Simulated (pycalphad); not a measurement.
Computed with pycalphad from the COST 507 light-alloy database (1999), at 1 atm. No gas phase is included, though pure Al would boil below 2777 °C. These are 1990s assessments: newer ones move some temperatures and phases. Kinetics are ignored, which matters at the lower temperatures.

## Al-96.91Ta (wt.%): equilibrium cooling sequence

```csv
T (°C),phases above,phases below
2668.6,LIQUID,BCC_A2 + LIQUID
1997.3,BCC_A2 + LIQUID,BCC_A2 + SIGMA
```

Changes were sought between steps of 75 K, so a narrower field can be missed.

Database names, with the compositions (at.%) that they take in these runs: SIGMA: Ta 72 Al 27. BCC_A2 is bcc.
